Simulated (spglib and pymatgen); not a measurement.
Ba(CoAs)₂ in I4/mmm

Space group I4/mmm (No. 139); a = 4.002 Å, b = 4.002 Å, c = 12.391 Å, α = 90.00°, β = 90.00°, γ = 90.00°

```
atom  site  symmetry       x       y       z
----  ----  --------  ------  ------  ------
Ba      2a     4/mmm  0.0000  0.0000  0.0000
Co      4d      -4m2  0.0000  0.5000  0.2500
As      4e       4mm  0.0000  0.0000  0.3429
```

**Question.** Describe the stacking of atomic layers parallel to (110) and the surface mesh of an ideal cut.

**Answer.** Surface mesh 5.660 Å × 6.811 Å, angle 114.5°, area 35.06 Å². The stacking repeats (up to a lateral shift) every 2.830 Å. Layers (atoms within 0.1 Å grouped), per mesh:

```tsv
layer	height (Å)	atoms	gap to next (Å)
1	0.00	Co2	1.41
2	1.41	As2 Ba	1.41
```

Coordinates from mp-20563 of the Materials Project (computed, not measured). Worked out with spglib and pymatgen to 0.01 Å.
